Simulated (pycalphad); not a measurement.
An equivalent pycalphad script:

```python
from pycalphad import Database, equilibrium, calculate, variables as v
import numpy as np
db = Database('COST507.tdb')
comps = ['AL', 'MN', 'MG', 'VA']
phases = ['AL11MN4', 'AL12MN', 'AL4MN', 'AL6MN', 'AL8MN5_D810', 'ALMGMN_T', 'ALMG_BETA', 'ALMG_EPS', 'ALMG_GAMMA', 'BCC_A2', 'CBCC_A12', 'CUB_A13', 'FCC_A1', 'HCP_A3', 'LIQUID']
eq = equilibrium(db, comps, phases, {v.X('MN'): 0.032, v.X('MG'): 0.0732, v.T: np.arange(1650, 349, -40), v.P: 101325, v.N: 1}, output=['HM', 'SM'])
```

CALPHAD calculation (pycalphad, COST 507 light-alloy database (1999)), 1 atm. No gas phase is included, though pure Mg would boil below 1650 K. These are 1990s assessments: newer ones move some temperatures and phases. Phase fractions are per mole of atoms. Diffusion is slow at the low end, where real alloys seldom reach equilibrium.

Results at three of the temperatures:

```
T = 1290.00 K, P = 101325 Pa, N = 1 mol of atoms
G = -70968 J/mol, H = 37769 J/mol, S = 84.29 J/(mol K)  (SER reference)
chemical potentials (J/mol): Al -66650, Mn -130912, Mg -97552
phase             fraction      x(Al)      x(Mn)      x(Mg)
LIQUID              1.0000     0.8948     0.0320     0.0732
```

```
T = 850.00 K, P = 101325 Pa, N = 1 mol of atoms
G = -37311 J/mol, H = 14122 J/mol, S = 60.51 J/(mol K)  (SER reference)
chemical potentials (J/mol): Al -33375, Mn -113813, Mg -51974
phase             fraction      x(Al)      x(Mn)      x(Mg)
FCC_A1              0.5303     0.9418     0.0020     0.0561
LIQUID              0.2548     0.8287   0.000848     0.1705
AL6MN               0.2149     0.8571     0.1429       none
```

```
T = 370.00 K, P = 101325 Pa, N = 1 mol of atoms
G = -14632 J/mol, H = -2362 J/mol, S = 33.16 J/(mol K)  (SER reference)
chemical potentials (J/mol): Al -10710, Mn -117032, Mg -17801
phase             fraction      x(Al)      x(Mn)      x(Mg)
AL12MN              0.4160     0.9231     0.0769       none
FCC_A1              0.4104     0.9861   5.85e-09     0.0139
ALMG_BETA           0.1736     0.6114       none     0.3886
```

Changes of the phase set, refined by bisection:

```json
[
 {"T (K)": "1049.3", "phases above": "LIQUID", "phases below": "AL4MN + LIQUID"},
 {"T (K)": "950.4", "phases above": "AL4MN + LIQUID", "phases below": "AL4MN + AL6MN + LIQUID"},
 {"T (K)": "948.6", "phases above": "AL4MN + AL6MN + LIQUID", "phases below": "AL6MN + LIQUID"},
 {"T (K)": "889.4", "phases above": "AL6MN + LIQUID", "phases below": "AL6MN + FCC_A1 + LIQUID"},
 {"T (K)": "799.5", "phases above": "AL6MN + FCC_A1 + LIQUID", "phases below": "AL6MN + FCC_A1"},
 {"T (K)": "610.3", "phases above": "AL6MN + FCC_A1", "phases below": "AL6MN + ALMG_BETA + FCC_A1"},
 {"T (K)": "441 ± 1", "phases above": "AL6MN + ALMG_BETA + FCC_A1", "phases below": "AL12MN + ALMG_BETA + FCC_A1"}
]
```

Database names, with the compositions (at.%) that they take in these runs: AL4MN: Al 80 Mn 20; AL6MN: Al 86 Mn 14; ALMG_BETA: Al 61 Mg 39; AL12MN: Al 92 Mn 8. FCC_A1 is fcc. An entry "none" or "no" means that the model of the phase leaves that element out.
